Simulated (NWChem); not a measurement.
Molecule: C2H4Cl2Si; SMILES C=C([SiH2]Cl)Cl

```xyz
9

C     -1.4727    -1.6458    -0.6984
C     -0.4954    -0.9664    -0.0908
Cl     1.0866    -1.6677     0.1134
Si    -0.6961     0.7577     0.6163
Cl     0.5465     2.0774    -0.3756
H     -2.4580    -1.1881    -0.8242
H     -1.3251    -2.6592    -1.0834
H     -2.1093     1.1821     0.4185
H     -0.3177     0.7658     2.0541
```
Atoms are numbered in this order, from 1.

Computed with NWChem. Medium grid unless said otherwise, to which SCAN and Minnesota functionals are sensitive. Coordinates come from a PBE0/def2-SVP optimisation. Total energies of different functionals are on different scales.

```csv
level,energy (Ha),highest occupied level (eV),orbital gap (eV),dipole (D)
PBE/def2-TZVP,-1287.9723,-6.72,4.56,1.97
B3LYP/def2-TZVP,-1288.6581,-7.64,6.23,2.11
BLYP/def2-TZVP,-1288.5577,-6.54,4.55,1.95
r2SCAN/def2-TZVP,-1288.4703,-6.96,4.97,2.10
Hartree-Fock/def2-TZVP,-1286.0925,-10.39,12.89,2.52
TPSSh/def2-TZVP,-1288.6626,-7.21,5.59,2.13
```
